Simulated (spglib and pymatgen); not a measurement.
Simulated powder pattern, Fe Kα, λ = 1.93735 Å (kinematic, ideal powder, no thermal factors, no anomalous dispersion; the 14 strongest lines at most, above 1 %, up to 2θ = 90°):

| 2θ (°) | I/Imax (%) |
|---|---|
| 35.94 | 52 |
| 38.88 | 12 |
| 40.06 | 47 |
| 45.32 | 100 |
| 45.67 | 24 |
| 62.62 | 10 |
| 63.46 | 20 |
| 68.50 | 22 |
| 71.19 | 16 |
| 74.92 | 19 |
| 76.21 | 28 |
| 80.07 | 6.4 |
| 83.46 | 10 |
| 86.46 | 6.0 |

Question: Which structure gives this pattern?
(A) Pr(CuO2)2, I4₁/a, origin choice 1 (No. 88), a = b = 5.8212 Å, c = 9.7085 Å, α = β = γ = 90.00°
(B) RbPrO2, R-3m, hexagonal axes (No. 166), a = b = 3.6802 Å, c = 19.6978 Å, α = β = 90.00°, γ = 120.00°
(C) Pr2CuO4, I4/mmm (No. 139), a = b = 3.9684 Å, c = 12.3967 Å, α = β = γ = 90.00°
(D) Pr2SO2, P-3m1 (No. 164), a = b = 4.0079 Å, c = 6.8797 Å, α = β = 90.00°, γ = 120.00°

Answer: A, Pr(CuO2)2, I4₁/a, origin choice 1 (No. 88), a = b = 5.8212 Å, c = 9.7085 Å, α = β = γ = 90.00°

Other candidates: Pr2CuO4, DFT-relaxed, Materials Project mp-4181; Pr2SO2, DFT-relaxed, Materials Project mp-3236; RbPrO2, DFT-relaxed, Materials Project mp-1101401.

Structure: Materials Project mp-1101476, relaxed with DFT. By spglib and pymatgen, symprec 0.01 Å.
